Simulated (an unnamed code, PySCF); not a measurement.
C2H3BF2O, SMILES FB1OC[C@H]1F. Atoms are numbered in the order given.

```xyz
9

F      2.0061    -0.2648     0.3637
B      0.7332    -0.3136     0.0396
O     -0.0601    -1.4171     0.0623
C     -1.2315    -0.6127    -0.3074
C     -0.4101     0.6850    -0.4668
F     -0.7904     1.7247     0.3545
H     -1.7046    -1.0199    -1.2137
H     -1.9524    -0.5650     0.5221
H     -0.3525     1.0472    -1.5066
```
Charge 0, spin multiplicity 1.

Coordinates come from a B3LYP-D3(BJ)/def2-SVP optimisation. The structure was generated by enumeration; whether it is a known compound was not checked.

Two levels are set side by side: PBE-D3(BJ)/def2-SVP (unnamed code) and B3LYP-D3(BJ)/def2-SVP (unnamed code). Each level has its own optimised geometry; the coordinates shown are those of the second. Frequencies come from the Hessian of PySCF at each geometry. Differences are taken from unrounded values.

```
quantity                            B3LYP-D3(BJ)
----------------------------------  ------------
mean bond length (Å)                       1.330
bond F1–B2 (Å)                             1.314
bond B2–O3 (Å)                             1.359
bond B2–C5 (Å)                             1.600
bond O3–C4 (Å)                             1.468
bond C4–C5 (Å)                             1.544
bond C5–F6 (Å)                             1.379
bond C4–H7 (Å)                             1.100
bond C4–H8 (Å)                             1.100
bond C5–H9 (Å)                             1.103
highest harmonic wavenumber (cm⁻¹)          3143
mean harmonic wavenumber (cm⁻¹)             1229
zero-point energy (kcal/mol)               36.89
```

What does PBE-D3(BJ) give, and how far is it from B3LYP-D3(BJ)? (The exact figures need the calculation; the answer reports its results.)


```
quantity                            PBE-D3(BJ)  PBE-D3(BJ) minus B3LYP-D3(BJ)
----------------------------------  ----------  -----------------------------
mean bond length (Å)                     1.337                          0.007
bond F1–B2 (Å)                           1.324                          0.009
bond B2–O3 (Å)                           1.371                          0.012
bond B2–C5 (Å)                           1.603                          0.003
bond O3–C4 (Å)                           1.475                          0.007
bond C4–C5 (Å)                           1.547                          0.003
bond C5–F6 (Å)                           1.384                          0.005
bond C4–H7 (Å)                           1.109                          0.009
bond C4–H8 (Å)                           1.109                          0.009
bond C5–H9 (Å)                           1.112                          0.009
highest harmonic wavenumber (cm⁻¹)        3072                            -71
mean harmonic wavenumber (cm⁻¹)           1192                            -37
zero-point energy (kcal/mol)             35.80                          -1.10
```

GGA bonds tend to be longer and softer than those of functionals with exact exchange. Differences between two approximate levels are no errors against the true value.
